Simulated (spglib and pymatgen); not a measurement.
Simulated powder pattern, Cu Kα, λ = 1.54184 Å (kinematic, ideal powder, no thermal factors, no anomalous dispersion; the 14 strongest lines at most, above 1 %, up to 2θ = 90°):

```json
[
 {"2θ (°)": "10.49", "I/Imax (%)": "20"},
 {"2θ (°)": "18.23", "I/Imax (%)": "17"},
 {"2θ (°)": "21.71", "I/Imax (%)": "50"},
 {"2θ (°)": "23.50", "I/Imax (%)": "43"},
 {"2θ (°)": "29.90", "I/Imax (%)": "86"},
 {"2θ (°)": "30.44", "I/Imax (%)": "100"},
 {"2θ (°)": "31.77", "I/Imax (%)": "20"},
 {"2θ (°)": "31.85", "I/Imax (%)": "57"},
 {"2θ (°)": "40.37", "I/Imax (%)": "40"},
 {"2θ (°)": "45.86", "I/Imax (%)": "33"},
 {"2θ (°)": "53.42", "I/Imax (%)": "18"},
 {"2θ (°)": "58.82", "I/Imax (%)": "20"},
 {"2θ (°)": "59.27", "I/Imax (%)": "19"},
 {"2θ (°)": "60.07", "I/Imax (%)": "24"}
]
```

Task: Which structure gives this pattern?
A. SrTe, Fm-3m (No. 225), a = b = c = 6.7117 Å, α = β = γ = 90.00°
B. SrBr2, Pnma (No. 62), a = 11.3959 Å, b = 4.7375 Å, c = 7.8334 Å, α = β = γ = 90.00°
C. Sr5Bi3, P6₃/mcm (No. 193), a = b = 9.7343 Å, c = 7.5724 Å, α = β = 90.00°, γ = 120.00°
D. SrBi3, Pm-3m (No. 221), a = b = c = 5.0522 Å, α = β = γ = 90.00°

Result: C, Sr5Bi3, P6₃/mcm (No. 193), a = b = 9.7343 Å, c = 7.5724 Å, α = β = 90.00°, γ = 120.00°

Other candidates: SrBr2, DFT-relaxed, Materials Project mp-567744; SrBi3, DFT-relaxed, Materials Project mp-23159; SrTe, DFT-relaxed, Materials Project mp-1958.

The structure is the DFT-relaxed one (GGA, GGA+U or r2SCAN) of Materials Project entry mp-29620. (spglib and pymatgen; tolerance 0.01 Å.)
